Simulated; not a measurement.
## Input and output of a self-consistent single point for BaZn2 (P1, 6 atoms in the cell) (unnamed code)

Method: PBEsol, default PAW files made with PBE (plane waves; the unnamed code).

Input as run:

Input for the unnamed code:
```yaml
# BaZn2
crystal:
  lattice:
    - [4.75199500, -3.78717500, 0.00000000]
    - [4.75199500, 3.78717500, 0.00000000]
    - [-2.62717900, 0.00000000, 4.34135500]
  atoms:
    - { symbol: Ba, position: [0.68288200, 0.31427700, 0.24709000] }
    - { symbol: Ba, position: [0.31803500, 0.68782400, 0.75069100] }
    - { symbol: Zn, position: [0.92823700, 0.73403600, 0.08137700] }
    - { symbol: Zn, position: [0.07325000, 0.25965300, 0.91580200] }
    - { symbol: Zn, position: [0.25970700, 0.07389700, 0.42137400] }
    - { symbol: Zn, position: [0.73789000, 0.93031400, 0.58366600] }
basis:
  ecutwfc: 420.0
kpoints:
  mp_grid: { grid: [4, 4, 5], shift: [0.5, 0.5, 0.5] }
hamiltonian:
  xc: pbesol
  pseudopotentials: { kind: paw }
scf:
  occupations: { method: fermi_dirac, width: 0.1 }
output:
  forces: true
  eigenvalues: true
  stress: true
```

Output (repeated stretches shortened):

```
WARN dft: RAYON_NUM_THREADS=1 ignored (pool sized by the plan → 1); use --threads N
Pseudopotentials: kind: paw
Pseudopotential: Ba, paw, valence charge 10
Pseudopotential: Zn, paw, valence charge 12
Crystal: 6 atoms, lattice volume = 156.260 Å³
Basis set: ecut = 420 eV, 3049 PW (Γ), exchange–correlation on 90×90×72 points (8 copies of the dense FFT grid, shifted against one another)
Bands: 41, of which v1, the nominal top of the filled ones, is band 34 counted from 1 (33 counted from 0)
Symmetry: 1 space group operations
Space group: P1 (ITA 1), of the structure as read, at distance tolerance 5.4e-5 Å
k-points: 40 of 80 (time reversal used)
PAW frozen core: Ba, regenerated for the run's functional, and the local potential with it
PAW frozen core: Zn, regenerated for the run's functional, and the local potential with it
Initial density: superposition of atomic densities (neutral atoms: chi_scale 0, normalization atom), corrected by the library's trained network
Initial wavefunctions: pseudopotential atomic-orbital guess
Eigensolver: davidson
Functional: x = pbesol(κ = 0.804, μ = 0.12345679012345678), c = pbesol(β = 0.046)
SCF iter   1: F=—  HF=-24849.929173 eV  |F-HF|=—  |Δ(HF+E_count)|=         —  Δρ=2.90e-3  dr2=1.76e-2  ethr=1.77e-3  ⟨swp⟩=11.8  Hψ=8904  notcnv=0
all-band conjugate gradients solve this SCF's bands
preconditioner: auto → Kerker (q_TF=auto, 2.375 Å⁻¹)
SCF iter   2: F=—  HF=-24849.927255 eV  |F-HF|=—  |Δ(HF+E_count)|=   1.92e-3  Δρ=1.35e-3  dr2=5.98e-3  ethr=2.58e-5  ⟨swp⟩=2.0  Hψ=2794  notcnv=0
SCF iter   3: F=—  HF=-24849.926501 eV  |F-HF|=—  |Δ(HF+E_count)|=   7.54e-4  Δρ=9.91e-4  dr2=3.92e-3  ethr=8.80e-6  ⟨swp⟩=2.0  Hψ=2440  notcnv=0
SCF iter   4: F=—  HF=-24849.925805 eV  |F-HF|=—  |Δ(HF+E_count)|=   6.96e-4  Δρ=2.94e-4  dr2=1.58e-4  ethr=5.76e-6  ⟨swp⟩=3.0  Hψ=3143  notcnv=0
SCF iter   5: F=—  HF=-24849.925799 eV  |F-HF|=—  |Δ(HF+E_count)|=   6.04e-6  Δρ=4.85e-5  dr2=7.92e-6  ethr=2.32e-7  ⟨swp⟩=2.6  Hψ=3012  notcnv=0
SCF iter   6: F=—  HF=-24849.925756 eV  |F-HF|=—  |Δ(HF+E_count)|=   4.27e-5  Δρ=3.54e-5  dr2=1.46e-6  ethr=1.16e-8  ⟨swp⟩=2.0  Hψ=2927  notcnv=0
SCF iter   7: F=—  HF=-24849.925757 eV  |F-HF|=—  |Δ(HF+E_count)|=   7.95e-7  Δρ=4.31e-5  dr2=1.71e-6  ethr=2.15e-9  ⟨swp⟩=2.0  Hψ=2687  notcnv=0
SCF iter   8: F=-24849.925756 eV  HF=-24849.925756 eV  |F-HF|=1.27e-8  |Δ(HF+E_count)|=   1.01e-6  Δρ=4.86e-6  dr2=4.21e-8  ethr=1.47e-10  ⟨swp⟩=4.6  Hψ=8096  notcnv=0
SCF 1 converged in 8 iterations: F = -24849.925756 eV  dr2 = 4.21e-8
SCF converged after 8 iterations
Free energy (F): -24849.925756 eV
Harris-Foulkes:  -24849.925756 eV  (|F-HF|=1.27e-8)
Internal energy: -24849.805256 eV  (E = F + TS)
E sigma→0 (E₀):  -24849.865506 eV
Entropy (-TS):   -0.120500 eV (-20.083 meV/atom)
Fermi energy:    8.731294 eV
--- Per-component energies (eV) ---
  E_band       = 14.729007
  E_kinetic    = 860.521982
  E_local      = -8146.462164  (includes V_loc(G=0)·N_el)
  E_nonlocal   = 2562.716871
  E_hartree    = 3427.325323
  E_xc         = -876.626586
  E_vxc        = -481.109433  (∫ρ·V_xc dr)
  E_paw        = -17430.802727  (= ΣΔE_a)
  E_vpaw       = -1635.596844  (= ΣTr[D̂ρ^β])
  E_aug_tail   = -0.001435  (compensation charges beyond the density's cutoff)
  E_ewald      = -5249.968807
  E_core_change = 3.492286  (= ΣΔE_core)
  E_smearing   = -0.120500  (= −TS)
  E_closure    = 0.000000  (closes the sum)
  Σ components = -24849.925756   (vs F -24849.925756, Δ=0.00e0)
--- Forces (eV/Å), atoms counted from 1 ---
  atom   1  Ba     0.02653629    -0.12935753     0.02853668
  atom   2  Ba    -0.08036030     0.12192191     0.02031618
  atom   3  Zn     0.04389575    -0.00951471     0.03030227
  atom   4  Zn    -0.00171828     0.06371520    -0.01604551
  atom   5  Zn     0.02961404    -0.02082288    -0.07000353
  atom   6  Zn    -0.01797252    -0.02594212     0.00689679
  max |Σ_I F_I| component: 5.02e-6 eV/Å
--- Stress (GPa, compression-positive) ---
       -1.909541       0.043381       0.014079
        0.043381      -1.817913      -0.059198
        0.014079      -0.059198      -2.512815
  P = ⅓ Tr σ = -2.0801 GPa (-20.801 kbar)
  The stress holds the Pulay correction. Without it, at fixed plane waves, as pw.x and ABINIT print it: P = -2.1076 GPa
--- Band table (eV; the first three rows and the last of 40) ---
  k-point 0: bands = ["-19.2546", "-19.1395", "-4.8550", "-4.6799", "-4.5299", "-4.4573", "-4.2864", "-4.2727", "1.5425", "1.5521", "1.5732", "1.5877", "1.6014", "1.6709", "1.7134", "1.7174", "1.7529", "1.7948", "1.8144", "1.8605", "1.8671", [...]
  k-point 1: bands = ["-19.2235", "-19.1669", "-4.8609", "-4.8050", "-4.5838", "-4.4180", "-4.3038", "-4.2409", "1.5415", "1.5452", "1.5684", "1.5737", "1.6075", "1.6215", "1.6761", "1.7147", "1.7290", "1.7780", "1.7969", "1.8426", "1.8735", [...]
  k-point 2: bands = ["-19.2058", "-19.1824", "-4.8650", "-4.8418", "-4.6506", "-4.3506", "-4.2846", "-4.2675", "1.5312", "1.5421", "1.5487", "1.5807", "1.6152", "1.6221", "1.6672", "1.7070", "1.7171", "1.7688", "1.8151", "1.8420", "1.9060", [...]
  k-point 39: bands = ["-19.2481", "-19.1457", "-4.8158", "-4.7251", "-4.6942", "-4.3566", "-4.2781", "-4.2463", "1.5090", "1.5177", "1.5851", "1.6195", "1.6290", "1.6719", "1.6891", "1.7194", "1.7576", "1.7772", "1.8144", "1.8376", "1.8510", [...]
```

The run converged in 8 iterations.

The starting cell comes from a database of computed structures (which also holds hypothetical and non-ambient phases and stackings), without a prior relaxation at this level. Its atoms were displaced at random from the sites of space group no. 15. The unnamed code's pressure includes its estimate of the finite-basis (Pulay) stress.
